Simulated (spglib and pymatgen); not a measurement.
HoSnAu: hexagonal, a = 4.5994 Å, b = 4.5994 Å, c = 7.3906 Å, α = 90.00°, β = 90.00°, γ = 120.00°.

Q: Give the spacings of the planes (2 -2 1) and (1 -2 3) and the angle between them.

A: d(2 -2 1) = 1.923 Å, d(1 -2 3) = 1.681 Å, angle between normals 37.9°; both lie in the zone [-4 -5 -2].

Q: Compute d for (031) and (203) and their interplanar angle.

A: d(031) = 1.307 Å, d(203) = 1.549 Å, angle between normals 60.4°; both lie in the zone [9 2 -6].

Q: Compute d for (221) and (0 3 -2) and their interplanar angle.

A: d(221) = 1.136 Å, d(0 3 -2) = 1.250 Å, angle between normals 41.1°; both lie in the zone [-7 4 6].

Structure: Materials Project mp-568814, relaxed with DFT. Analysis: spglib and pymatgen, 0.01 Å.
